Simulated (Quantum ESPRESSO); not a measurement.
# NdTl: parallel and opposed starts

Does NdTl prefer parallel or opposed moments, or none?

Program: Quantum ESPRESSO 7.5. Level of theory: PBE with U = 3.6 eV on Nd f (atomic projectors); plane waves with SSSP 1.3 efficiency PBE potentials, no spin-orbit coupling. Results are calculated unless marked as measured.

## (1) Starting point

The structure is cubic, space group Pm-3m (No. 221). Conventional cell: a = 3.848 Å, b = 3.848 Å, c = 3.848 Å, α = 90.00°, β = 90.00°, γ = 90.00°. Nearest to Nd lie 8 Tl at 3.33 Å. Tl has 8 Nd at 3.33 Å nearest. Farther neighbours are not listed.

The cell comes from the Crystallography Open Database.

## (2) Run 1, typed as ferro +

The signs are those of the starting moments on the seeded atoms, the atoms that are given a moment.

pw.in reads:

```
&CONTROL
  calculation = 'scf'
  prefix = 'pwscf'
  outdir = './tmp'
  pseudo_dir = './pseudo'
  disk_io = 'nowf'
/
&SYSTEM
  ibrav = 0
  nat = 2
  ntyp = 2
  ecutwfc = 50
  ecutrho = 400
  nbnd = 22
  occupations = 'smearing'
  smearing = 'fd'
  degauss = 0.00999582
  nspin = 2
  starting_magnetization(1) = 0.2143
  starting_magnetization(2) = 0
/
&ELECTRONS
  conv_thr = 4d-09
  electron_maxstep = 150
  mixing_beta = 0.3
/
ATOMIC_SPECIES
Nd    144.2420 Nd.paw.z_14.atompaw.wentzcovitch.v1.2.upf
Tl    204.3800 Tl_pbe_v1.2.uspp.F.UPF
CELL_PARAMETERS angstrom
   3.8480000000    0.0000000000    0.0000000000
   0.0000000000    3.8480000000    0.0000000000
   0.0000000000    0.0000000000    3.8480000000
ATOMIC_POSITIONS crystal
Nd      0.0000000000    0.0000000000    0.0000000000
Tl      0.5000000000    0.5000000000    0.5000000000
K_POINTS automatic
8 8 8 0 0 0
HUBBARD {atomic}
U Nd-4f 3.6000
```

The run is started by

```
> OMP_NUM_THREADS=1 mpirun -n 2 pw.x -nk 2 -in pw.in > pw.out
```

Output:

```text
Program PWSCF v.7.5 starts

     file Nd.paw.z_14.atompaw.wentzcovitch.v1.2.upf: wavefunction(s)  6S 0P 5D 0D 0F renormalized
     Message from routine setup:
     using ibrav=0 with symmetry is DISCOURAGED, use correct ibrav instead

     K-points division:     npool     =       2
     Subspace diagonalization in iterative solution of the eigenvalue problem:

     G-vector sticks info
     --------------------
     sticks:   dense  smooth     PW     G-vecs:    dense   smooth      PW
     Sum        1685     845    253                51867    18325    3071

     Using Slab Decomposition

     bravais-lattice index     =            0
     lattice parameter (alat)  =       7.2717  a.u.
     unit-cell volume          =     384.5048 (a.u.)^3
     number of atoms/cell      =            2
     number of atomic types    =            2
     number of electrons       =        27.00
     number of Kohn-Sham states=           22
     kinetic-energy cutoff     =      50.0000  Ry
     charge density cutoff     =     400.0000  Ry
     scf convergence threshold =      4.0E-09
     mixing beta               =       0.3000
     number of iterations used =            8  plain     mixing
     Exchange-correlation= SLA  PW   PBE  PBE
                           (   1   4   3   4   0   0   0)
     Hubbard projectors: atomic
     Hubbard parameters of DFT+U (Dudarev formulation) in eV:
     U(Nd-4f) =  3.6000

     Internal variables: lda_plus_u =T, lda_plus_u_kind = 0

     Internal variables: orbital_resolved =F, hub_pot_fix =F, apply_U = F

     celldm(1)=   7.271666  celldm(2)=   0.000000  celldm(3)=   0.000000
     celldm(4)=   0.000000  celldm(5)=   0.000000  celldm(6)=   0.000000

     crystal axes: (cart. coord. in units of alat)
               a(1) = (   1.000000   0.000000   0.000000 )
               a(2) = (   0.000000   1.000000   0.000000 )
               a(3) = (   0.000000   0.000000   1.000000 )

     reciprocal axes: (cart. coord. in units 2 pi/alat)
               b(1) = (  1.000000  0.000000  0.000000 )
               b(2) = (  0.000000  1.000000  0.000000 )
               b(3) = (  0.000000  0.000000  1.000000 )

     PseudoPot. # 1 for Nd read from file:
     Nd.paw.z_14.atompaw.wentzcovitch.v1.2.upf
     Pseudo is Projector augmented-wave + core cor, Zval = 14.0
     Generated using ATOMPAW code
     Shape of augmentation charge: BESSEL
     Using radial grid of 1105 points,  8 beta functions with:
                l(1) =   0
                l(2) =   0
                l(3) =   1
                l(4) =   1
                l(5) =   2
                l(6) =   2
                l(7) =   3
                l(8) =   3
     Q(r) pseudized with 0 coefficients

     PseudoPot. # 2 for Tl read from file:
     Tl_pbe_v1.2.uspp.F.UPF
     Pseudo is Ultrasoft + core correction, Zval = 13.0
     Generated by new atomic code, or converted to UPF format
     Using radial grid of  899 points,  6 beta functions with:
                l(1) =   0
                l(2) =   0
                l(3) =   1
                l(4) =   1
                l(5) =   2
                l(6) =   2
     Q(r) pseudized with  6 coefficients,  rinner =    1.100   1.100   1.100
                                                       1.100   1.100

     atomic species   valence    mass     pseudopotential
     Nd               14.00   144.24200     Nd( 1.00)
     Tl               13.00   204.38000     Tl( 1.00)

     Starting magnetic structure
     atomic species   magnetization
     Nd              0.214
     Tl              0.000

     48 Sym. Ops., with inversion, found

   Cartesian axes

     site n.     atom                  positions (alat units)
         1        Nd     tau(   1) = (   0.0000000   0.0000000   0.0000000  )
         2        Tl     tau(   2) = (   0.5000000   0.5000000   0.5000000  )

     number of k points=    35  Fermi-Dirac smearing, width (Ry)=  0.0100
                       cart. coord. in units 2pi/alat
        k(    1) = (   0.0000000   0.0000000   0.0000000), wk =   0.0019531
        k(    2) = (   0.0000000   0.0000000   0.1250000), wk =   0.0117188
        k(    3) = (   0.0000000   0.0000000   0.2500000), wk =   0.0117188
        k(    4) = (   0.0000000   0.0000000   0.3750000), wk =   0.0117188
        k(    5) = (   0.0000000   0.0000000  -0.5000000), wk =   0.0058594
        [... 30 further k-points ...]

     Dense  grid:    51867 G-vectors     FFT dimensions: (  48,  48,  48)

     Smooth grid:    18325 G-vectors     FFT dimensions: (  36,  36,  36)

     Generating pointlists ...
     new r_m :   0.3572 (alat units)  2.5977 (a.u.) for type    1
     new r_m :   0.3572 (alat units)  2.5977 (a.u.) for type    2

     Initial potential from superposition of free atoms

     starting charge      26.9890, renormalised to      27.0000

     negative rho (up, down):  2.418E-02 2.431E-02

     STARTING HUBBARD OCCUPATIONS:

     =================== HUBBARD OCCUPATIONS ===================
     ------------------------ ATOM    1 ------------------------
     Tr[ns(  1)] (up, down, total) =   3.00000  0.00000  3.00000
     Atomic magnetic moment for atom   1 =   3.00000
     [... lines left out ...]
     Number of occupied Hubbard levels =    3.0000

     Atomic wfc used for Hubbard projectors are NOT orthogonalized

     Starting wfcs are   41 randomized atomic wfcs
     Checking if some PAW data can be deallocated...

     Self-consistent Calculation

     iteration #  1     ecut=    50.00 Ry     beta= 0.30
     Davidson diagonalization with overlap
     ethr =  1.00E-02,  avg # of iterations =  1.6

     =================== HUBBARD OCCUPATIONS ===================
     ------------------------ ATOM    1 ------------------------
     Tr[ns(  1)] (up, down, total) =   5.04976  0.01894  5.06870
     Atomic magnetic moment for atom   1 =   5.03082
     [... lines left out ...]
     Number of occupied Hubbard levels =    5.0687

     negative rho (up, down):  2.446E-02 2.452E-02

     total energy              =    -681.41890685 Ry
     estimated scf accuracy    <       1.88251654 Ry

     total magnetization       =     5.39 Bohr mag/cell
     absolute magnetization    =     5.39 Bohr mag/cell

     iteration #  2     ecut=    50.00 Ry     beta= 0.30
     Davidson diagonalization with overlap
     ethr =  6.97E-03,  avg # of iterations =  4.3

     negative rho (up, down):  2.452E-02 2.454E-02

     total energy              =    -681.81057162 Ry
     estimated scf accuracy    <       7.61022782 Ry

     total magnetization       =     0.66 Bohr mag/cell
     absolute magnetization    =     0.67 Bohr mag/cell

     iteration #  3     ecut=    50.00 Ry     beta= 0.30
     Davidson diagonalization with overlap
     ethr =  6.97E-03,  avg # of iterations =  1.7

     negative rho (up, down):  2.479E-02 2.474E-02

     total energy              =    -682.10556160 Ry
     estimated scf accuracy    <       0.27925982 Ry

     total magnetization       =     3.57 Bohr mag/cell
     absolute magnetization    =     3.57 Bohr mag/cell

     [... further iterations left out ...]

     iteration # 44     ecut=    50.00 Ry     beta= 0.30
     Davidson diagonalization with overlap
     ethr =  1.23E-10,  avg # of iterations =  5.1

     negative rho (up, down):  2.589E-02 2.565E-02

     total energy              =    -682.36301607 Ry
     estimated scf accuracy    <          4.8E-09 Ry

     total magnetization       =     3.48 Bohr mag/cell
     absolute magnetization    =     3.50 Bohr mag/cell

     iteration # 45     ecut=    50.00 Ry     beta= 0.30
     Davidson diagonalization with overlap
     ethr =  1.76E-11,  avg # of iterations =  7.3

     negative rho (up, down):  2.589E-02 2.565E-02

     total energy              =    -682.36301617 Ry
     estimated scf accuracy    <       0.00000002 Ry

     total magnetization       =     3.48 Bohr mag/cell
     absolute magnetization    =     3.50 Bohr mag/cell

     iteration # 46     ecut=    50.00 Ry     beta= 0.30
     Davidson diagonalization with overlap
     ethr =  1.76E-11,  avg # of iterations =  2.2

     negative rho (up, down):  2.589E-02 2.565E-02

     total energy              =    -682.36301617 Ry
     estimated scf accuracy    <          8.0E-09 Ry

     total magnetization       =     3.48 Bohr mag/cell
     absolute magnetization    =     3.50 Bohr mag/cell

     iteration # 47     ecut=    50.00 Ry     beta= 0.30
     Davidson diagonalization with overlap
     ethr =  1.76E-11,  avg # of iterations =  2.0

     negative rho (up, down):  2.589E-02 2.565E-02

     Magnetic moment per site  (integrated on atomic sphere of radius R)
     atom   1 (R=0.357)  charge= 11.9260  magn=  3.2839
     atom   2 (R=0.357)  charge= 11.9552  magn= -0.0002

     End of self-consistent calculation

     =================== HUBBARD OCCUPATIONS ===================
     ------------------------ ATOM    1 ------------------------
     Tr[ns(  1)] (up, down, total) =   3.14533  0.03362  3.17895
     Atomic magnetic moment for atom   1 =   3.11171
     [... lines left out ...]
     Number of occupied Hubbard levels =    3.1789

     [... lines left out ...]
     the Fermi energy is    12.9449 ev

!    total energy              =    -682.36301617 Ry
     estimated scf accuracy    <          9.7E-11 Ry
     smearing contrib. (-TS)   =      -0.01172540 Ry
     internal energy E=F+TS    =    -682.35129077 Ry

     The total energy is F=E-TS. E is the sum of the following terms:
     one-electron contribution =     -35.21907099 Ry
     hartree contribution      =      41.42986732 Ry
     xc contribution           =     -76.30964637 Ry
     ewald contribution        =    -182.56039948 Ry
     Hubbard energy            =       0.02256756 Ry
     one-center paw contrib.   =    -429.71460882 Ry

     total magnetization       =     3.48 Bohr mag/cell
     absolute magnetization    =     3.50 Bohr mag/cell

     convergence has been achieved in  47 iterations

=------------------------------------------------------------------------------=
   JOB DONE.
=------------------------------------------------------------------------------=
```

Elapsed: 2.5 min, on 2 MPI ranks of Intel Xeon 6975P-C (Granite Rapids), shared host; peak memory 0.7 GiB.

Spin moment in the atom's sphere by atom:

```tsv
atom	spin moment in the atom's sphere (μB)
Nd1	3.28
Tl2	0.00
```

This step gave:

- smearing term TS: 0.1595 eV
- magnetization: 3.477 μB
- absolute magnetization: 3.498 μB
- final state: ferromagnetic

Spin density in the ac plane at fractional y = 0.000, with atoms of Nd within 0.2 Å of it.

Ten even steps from '_' (0.0 e/Å³) to '@' (4.2 e/Å³), each cell a mean:
```
%%++::__________________--##
----..__________________::--
____________________________
____________________________
____________________________
____________________________
____________________________
____________________________
____________________________
____________________________
____________________________
::::..__________________..::
**==::__________________--++
@@**::__________________--%%
```
Columns run along a (3.8 Å), rows up along c (3.8 Å). Atoms in or near the plane, at fractional coordinates: Nd at (0.00, 0.00).

Valence density in the ac plane at fractional y = 0.000, with atoms of Nd within 0.2 Å of it. It is the smooth field of the valence electrons, not physical close to the nuclei.

Ten even steps from '_' (0.1 e/Å³) to '@' (5.3 e/Å³), each cell a mean:
```
@@%%++..______________--**%%
****--..______________::==**
--::..________________..::--
..__________________________
____________________________
____________________________
____________________________
____________________________
____________________________
____________________________
::....__________________....
++==--..______________..--++
%%##==..______________::**%%
@@%%++::____________..--**@@
```
Columns run along a (3.8 Å), rows up along c (3.8 Å). Atoms in or near the plane, at fractional coordinates: Nd at (0.00, 0.00).

## (3) Start 2: antiferro q=(0,0,1/2) +−

This order needs a doubled cell of 4 atoms. The wavevector q is in fractions of the reciprocal vectors of the crystal's primitive cell, as the cells of these inputs are built from it; moments change sign between cells as cos(2π q·R).

pw.in reads:

```
&CONTROL
  calculation = 'scf'
  prefix = 'pwscf'
  outdir = './tmp'
  pseudo_dir = './pseudo'
  disk_io = 'nowf'
/
&SYSTEM
  ibrav = 0
  nat = 4
  ntyp = 3
  ecutwfc = 50
  ecutrho = 400
  nbnd = 36
  occupations = 'smearing'
  smearing = 'fd'
  degauss = 0.00999582
  nspin = 2
  starting_magnetization(1) = 0.2143
  starting_magnetization(2) = -0.2143
  starting_magnetization(3) = 0
/
&ELECTRONS
  conv_thr = 8d-09
  electron_maxstep = 150
  mixing_beta = 0.3
/
ATOMIC_SPECIES
Nd1   144.2420 Nd.paw.z_14.atompaw.wentzcovitch.v1.2.upf
Nd2   144.2420 Nd.paw.z_14.atompaw.wentzcovitch.v1.2.upf
Tl    204.3800 Tl_pbe_v1.2.uspp.F.UPF
CELL_PARAMETERS angstrom
   3.8480000000    0.0000000000    0.0000000000
   0.0000000000    3.8480000000    0.0000000000
   0.0000000000    0.0000000000    7.6960000000
ATOMIC_POSITIONS crystal
Nd1     0.0000000000    0.0000000000    0.0000000000
Nd2     0.0000000000    0.0000000000    0.5000000000
Tl      0.5000000000    0.5000000000    0.2500000000
Tl      0.5000000000    0.5000000000    0.7500000000
K_POINTS automatic
8 8 4 0 0 0
HUBBARD {atomic}
U Nd1-4f 3.6000
U Nd2-4f 3.6000
```

Output:

```text
     [... lines left out ...]
Program PWSCF v.7.5 starts
     [... lines left out ...]
     number of atoms/cell      =            4
     [... lines left out ...]
     number of electrons       =        54.00
     number of Kohn-Sham states=           36
     kinetic-energy cutoff     =      50.0000  Ry
     charge density cutoff     =     400.0000  Ry
     scf convergence threshold =      8.0E-09
     [... lines left out ...]
     16 Sym. Ops., with inversion, found
     [... lines left out ...]
     number of k points=    45  Fermi-Dirac smearing, width (Ry)=  0.0100
     [... lines left out ...]
     iteration # 57     ecut=    50.00 Ry     beta= 0.30
     [... lines left out ...]
[key lines of the parts left out:]
total energy              =   -1364.71260686 Ry
total magnetization       =    -0.02 Bohr mag/cell
```

It took 13 min on 2 MPI ranks; peak memory 1.5 GiB.

Residual by cycle:

cycle, log10 residual and a bar from the least value:
```
        1        1.7 ##############################
        6        1.7 ##############################
       11        0.7 ##########################
       16        0.5 #########################
       21        0.6 #########################
       26       -0.4 ######################
       31       -3.4 #########
       36       -3.7 ########
       41       -5.3 ##
       46       -5.8 
       51       -5.5 #
       56       -3.5 #########
```

The run was cut off at its time limit.

After 56 cycles the residual stands at 3.4e-4.

## (4) Run 3 (antiferro q=(1/2,1/2,1/2) +−)

This order needs a doubled cell of 4 atoms.

Edit pw.in of step 3 so:

```diff
@@ -32,12 +32,12 @@
 CELL_PARAMETERS angstrom
-   3.8480000000    0.0000000000    0.0000000000
-   0.0000000000    3.8480000000    0.0000000000
-   0.0000000000    0.0000000000    7.6960000000
+   7.6960000000    0.0000000000    0.0000000000
+   3.8480000000    3.8480000000    0.0000000000
+   3.8480000000    0.0000000000    3.8480000000
 ATOMIC_POSITIONS crystal
 Nd1     0.0000000000    0.0000000000    0.0000000000
-Nd2     0.0000000000    0.0000000000    0.5000000000
-Tl      0.5000000000    0.5000000000    0.2500000000
-Tl      0.5000000000    0.5000000000    0.7500000000
+Nd2     0.5000000000    0.0000000000    0.0000000000
+Tl      0.7500000000    0.5000000000    0.5000000000
+Tl      0.2500000000    0.5000000000    0.5000000000
 K_POINTS automatic
-8 8 4 0 0 0
+4 8 8 0 0 0
 HUBBARD {atomic}
```

Output:

```text
     [... lines left out ...]
Program PWSCF v.7.5 starts
     [... lines left out ...]
     number of atoms/cell      =            4
     [... lines left out ...]
     number of electrons       =        54.00
     number of Kohn-Sham states=           36
     kinetic-energy cutoff     =      50.0000  Ry
     charge density cutoff     =     400.0000  Ry
     scf convergence threshold =      8.0E-09
     [... lines left out ...]
     48 Sym. Ops., with inversion, found
     [... lines left out ...]
     number of k points=    19  Fermi-Dirac smearing, width (Ry)=  0.0100
     [... lines left out ...]
     iteration # 78     ecut=    50.00 Ry     beta= 0.30
     [... lines left out ...]
[key lines of the parts left out:]
total energy              =   -1364.52025465 Ry
total magnetization       =    -0.20 Bohr mag/cell
```

Run time: 14 min. Hardware: 2 MPI ranks; peak memory 1.4 GiB.

Residual by cycle:

cycle, log10 residual and a bar from the least value:
```
        1        1.7 ############################
        8        2.1 ##############################
       15        0.9 #######################
       22       -1.4 ########
       29       -2.5 #
       36       -2.6 #
       42       -2.7 
       49       -2.4 ##
       56       -1.5 #######
       63       -1.6 #######
       70       -1.9 #####
       77       -1.2 #########
```

The run was cut off at its time limit.

After 77 cycles the residual stands at 0.064.

(Continued in part 2 of 2.)

[Logs and program files are shortened in this print: banners, set-up blocks, solver, clock and traceback lines can be left out without a mark of their own.]

[Logs are printed without paths, hosts, clocks, repeated set-up lines and the standing remarks that a program may print on its own settings, such as how far it seeks lower states.]

[Hosts, paths, dates, database ids (printed as entryN), source tags and the programs' standing remarks are cut or masked in the printed files.]

[Where a cell is said to come from a database of computed structures, the database is the Materials Project.]
